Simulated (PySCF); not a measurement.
A run for PySCF: R-B3LYP/3-21G on CH4BBrO (SMILES COBBr).

```python
from pyscf import gto, scf, dft, mp
from pyscf.data.elements import chemcore

mol = gto.M(
    atom='''
    C    -1.11682492   -0.13100022    0.11285195
    O     0.01560553    0.69331083    0.39035380
    B     1.29629327    0.42605695    0.15519666
    Br    1.91247901   -1.23742200   -0.66053577
    H    -1.62709654   -0.32914121    1.05429316
    H    -0.82207745   -1.06837593   -0.35575188
    H    -1.78132613    0.42370402   -0.54788367
    H     2.12294725    1.22286757    0.44712645
    ''',
    basis='3-21g',
    charge=0, spin=0, verbose=3, max_memory=1800)
mf = dft.RKS(mol, xc='b3lyp')
mf.conv_tol = 1e-8
mf.max_cycle = 100
mf.kernel()
if not mf.converged:
    mf = mf.newton().run(mf.mo_coeff, mf.mo_occ)
```

Problem. What total energy does the run end on?

Solution. -2701.6834 hartree.
